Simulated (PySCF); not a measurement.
C2H2 (SMILES [C]=C), singlet, at a GFN2-xTB geometry; M06L/6-31G (PySCF).

Here is a job for PySCF.
```python
from pyscf import gto, scf, dft

mol = gto.M(
    atom='''
C    -0.423590    0.042112    0.186535
C     0.745887   -0.074154   -0.328464
H    -0.658299    0.735277    0.982251
H    -1.275481   -0.543026   -0.130677
''',
    basis='6-31g',
    charge=0,
    spin=0,
    verbose=4,
)

mf = dft.RKS(mol)
mf.xc = 'm06l'
mf.kernel()
```

The log (banner, timings and long lists left out):

```
PySCF version 2.14.0

[INPUT] verbose = 4
[INPUT] num. atoms = 4
[INPUT] num. electrons = 14
[INPUT] charge = 0
[INPUT] spin (= nelec alpha-beta = 2S) = 0
[INPUT] symmetry False subgroup None
[INPUT] Mole.unit = angstrom
[INPUT] Symbol           X                Y                Z      unit          X                Y                Z       unit  Magmom
[INPUT]  1 C     -0.423590000000   0.042112000000   0.186535000000 AA   -0.800469089105   0.079580146558   0.352500062646 Bohr   0.0
[INPUT]  2 C      0.745887000000  -0.074154000000  -0.328464000000 AA    1.409522149873  -0.140130751041  -0.620707001779 Bohr   0.0
[INPUT]  3 H     -0.658299000000   0.735277000000   0.982251000000 AA   -1.244004818075   1.389472155692   1.856185375580 Bohr   0.0
[INPUT]  4 H     -1.275481000000  -0.543026000000  -0.130677000000 AA   -2.410309767086  -1.026170418518  -0.246943740780 Bohr   0.0

nuclear repulsion = 24.0605245755596
number of shells = 14
number of NR pGTOs = 52
number of NR cGTOs = 22
basis = 6-31g
ecp = {}

******** <class 'pyscf.dft.rks.RKS'> ********
method = RKS
initial guess = minao
damping factor = 0
level_shift factor = 0
DIIS = <class 'pyscf.scf.diis.CDIIS'>
diis_start_cycle = 1
diis_space = 8
diis_damp = 0
SCF conv_tol = 1e-09
SCF conv_tol_grad = None
SCF max_cycles = 50
direct_scf = True
direct_scf_tol = 1e-13
XC library pyscf.dft.libxc version 7.1.2
    S. Lehtola, C. Steigemann, M. J. T. Oliveira, and M. A. L. Marques,  SoftwareX 7, 1–5 (2018)
XC functionals = m06l
    Y. Zhao and D. G. Truhlar,  J. Chem. Phys. 125, 194101 (2006)
    Y. Zhao and D. G. Truhlar,  J. Chem. Phys. 125, 194101 (2006)
    Y. Zhao and D. G. Truhlar,  Theor. Chem. Acc. 120, 215 (2008)
radial grids:
    Treutler-Ahlrichs [JCP 102, 346 (1995); DOI:10.1063/1.469408] (M4) radial grids

becke partition: Becke, JCP 88, 2547 (1988); DOI:10.1063/1.454033
pruning grids: <function nwchem_prune>
grids dens level: 3
symmetrized grids: False
atomic radii adjust function: <function treutler_atomic_radii_adjust>
small_rho_cutoff = 0
Set gradient conv threshold to 3.16228e-05
Initial guess from minao.
tot grids = 47856
init E= -77.2989756641508
  HOMO = -0.314642440635798  LUMO = -0.159759372936747  gap/eV = 4.21458
cycle= 1 E= -77.2030945553149  delta_E= 0.0959  |g|= 0.29  |ddm|= 1.93
  HOMO = -0.219074182867526  LUMO = -0.0986527685801064  gap/eV = 3.27683
cycle= 2 E= -77.1903271545032  delta_E= 0.0128  |g|= 0.358  |ddm|= 0.525
  HOMO = -0.227516431996063  LUMO = -0.106504472932171  gap/eV = 3.29290
cycle= 3 E= -77.2210332670674  delta_E= -0.0307  |g|= 0.116  |ddm|= 0.395
  HOMO = -0.246381871608633  LUMO = -0.119069021676649  gap/eV = 3.46436
cycle= 4 E= -77.2254531846209  delta_E= -0.00442  |g|= 0.00746  |ddm|= 0.143
  HOMO = -0.246038535336568  LUMO = -0.117776885678122  gap/eV = 3.49018
cycle= 5 E= -77.2254697008791  delta_E= -1.65e-05  |g|= 0.000456  |ddm|= 0.011
  HOMO = -0.245982600960226  LUMO = -0.117770488482078  gap/eV = 3.48883
cycle= 6 E= -77.2254697781123  delta_E= -7.72e-08  |g|= 2.32e-05  |ddm|= 0.00143
  HOMO = -0.245979247466737  LUMO = -0.117763314817874  gap/eV = 3.48893
cycle= 7 E= -77.2254697782546  delta_E= -1.42e-10  |g|= 8.15e-06  |ddm|= 4.52e-05
  HOMO = -0.24597818842213  LUMO = -0.117762884318362  gap/eV = 3.48892
Extra cycle  E= -77.2254697781748  delta_E= 7.98e-11  |g|= 1.85e-05  |ddm|= 3.02e-05
converged SCF energy = -77.2254697781748
```
